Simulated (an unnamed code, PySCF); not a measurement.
Torsion C1–C2–C3–O4 in C3H6O (SMILES CCC=O); at each angle all else is relaxed with GFN2-xTB, and the levels are single points there.
Geometry at 0° (charge 0, multiplicity 1):
```xyz
10

C     -1.16212    -0.24842     0.06554
C      0.12159     0.55340    -0.09625
C      1.35471    -0.29302     0.02867
O      1.37954    -1.47261     0.23279
H     -1.18442    -0.72571     1.04185
H     -2.03189     0.39614    -0.03160
H     -1.21435    -1.02703    -0.69104
H      0.15682     1.04386    -1.07337
H      0.18743     1.34409     0.65674
H      2.29419     0.28695    -0.08866
```

On the grid 0° to 180°, 60° is the highest and 0° the lowest point at MP2/CBS(cc-pVTZ, cc-pVQZ) + ΔCCSD(T)/cc-pVTZ.

The values were computed with the unnamed code with Gaussian orbitals; PySCF for the dispersion terms. Values without a source in brackets are computed.

Predict the energy at 60° less that at 0° from SVWN5/def2-TZVPP.

2.7 kcal/mol
